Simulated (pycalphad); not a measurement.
**Effect of Sn content in Al-Sn**

All values are pycalphad results on the COST 507 light-alloy database (1999) (1 atm), not direct measurements. The data set is of 1999 and partly superseded. Amounts are mole fractions of atoms.

```
alloy              liquidus (°C)  first solid  solidus (°C)         phases at 152 °C
-----------------  -------------  -----------  ------------  -----------------------
Al-67.53Sn (wt.%)     (withheld)          fcc           229               (withheld)
Al-80.34Sn (wt.%)            574          fcc           229  fcc 0.52, bct (Sn) 0.48
Al-88.75Sn (wt.%)            536          fcc           229  bct (Sn) 0.64, fcc 0.36
Al-99.13Sn (wt.%)            282          fcc           229  bct (Sn) 0.97, fcc 0.03
```

Q: What belongs in the gaps?

A: 
- Al-67.53Sn (wt.%), liquidus (°C): 589
- Al-67.53Sn (wt.%), phases at 152 °C: fcc 0.68, bct (Sn) 0.32
